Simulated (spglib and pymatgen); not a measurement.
Simulated powder pattern, Co Kα, λ = 1.79026 Å (kinematic, ideal powder, no thermal factors, no anomalous dispersion; the 14 strongest lines at most, above 1 %, up to 2θ = 90°):

| 2θ (°) | I/Imax (%) |
|---|---|
| 30.20 | 100 |
| 37.22 | 2.6 |
| 43.24 | 32 |
| 53.65 | 39 |
| 62.81 | 19 |
| 71.26 | 20 |
| 79.31 | 6.4 |
| 87.15 | 24 |

**Question.** To which candidate does the pattern belong?
A. Cs3InF6, Fm-3m (No. 225), a = b = c = 9.7177 Å, α = β = γ = 90.00°
B. Cs2MnF4, I4/mmm (No. 139), a = b = 4.3328 Å, c = 14.6372 Å, α = β = γ = 90.00°
C. CsPbF3, Pm-3m (No. 221), a = b = c = 4.8314 Å, α = β = γ = 90.00°
D. CsCdF3, Pm-3m (No. 221), a = b = c = 4.4868 Å, α = β = γ = 90.00°

**Answer.** A, Cs3InF6, Fm-3m (No. 225), a = b = c = 9.7177 Å, α = β = γ = 90.00°

Other candidates: Cs2MnF4, DFT-relaxed, Materials Project mp-1206528; CsCdF3, DFT-relaxed, Materials Project mp-8399; CsPbF3, DFT-relaxed, Materials Project mp-5811.

The structure is the DFT-relaxed one (GGA, GGA+U or r2SCAN) of Materials Project entry mp-1112970. (spglib and pymatgen; tolerance 0.01 Å.)
